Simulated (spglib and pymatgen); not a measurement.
## Cs3Bi2Cl9 structure problem

A powder of Cs3Bi2Cl9 is trigonal.

Simulated powder pattern, Co Kα, λ = 1.79026 Å (kinematic, ideal powder, no thermal factors, no anomalous dispersion; the 18 strongest lines at most, above 1 %, up to 2θ = 90°):

```
2θ (°)  I/Imax (%)
------  ----------
15.45           31
18.90           39
26.77           94
26.93           93
33.10           20
34.86           15
38.33          100
47.18           23
47.47           44
47.57           22
55.16           34
55.51           34
62.43           21
62.67           20
69.47           17
75.76           13
75.98           12
76.05           12
```

Q: What lattice and cell parameters give these lines?

A: Centring P, a = b = 7.6889 Å, c = 9.4997 Å, α = β = 90.00°, γ = 120.00°. Lines: 15.45° (1 0 -1 0), 18.90° (1 0 -1 1)+(0 1 -1 1), 26.77° (1 0 -1 2)+(0 1 -1 2), 26.93° (1 1 -2 0), 33.10° (2 0 -2 1)+(0 2 -2 1), 34.86° (1 1 -2 2), 38.33° (0 2 -2 2)+(2 0 -2 2), 47.18° (0 1 -1 4)+(1 0 -1 4), 47.47° (2 1 -3 2)+(1 2 -3 2), 47.57° (3 0 -3 0), 55.16° (2 0 -2 4)+(0 2 -2 4), 55.51° (2 2 -4 0), 62.43° (1 2 -3 4)+(2 1 -3 4), 62.67° (1 3 -4 2)+(3 1 -4 2), 69.47° (4 0 -4 2)+(0 4 -4 2), 75.76° (3 1 -4 4)+(1 3 -4 4), 75.98° (3 2 -5 2)+(2 3 -5 2), 76.05° (4 1 -5 0). The structure behind the pattern has space group P321 (No. 150); the lines alone need not fix it.

The structure is the DFT-relaxed one (GGA, GGA+U or r2SCAN) of Materials Project entry mp-1104268. (spglib and pymatgen; tolerance 0.01 Å.)
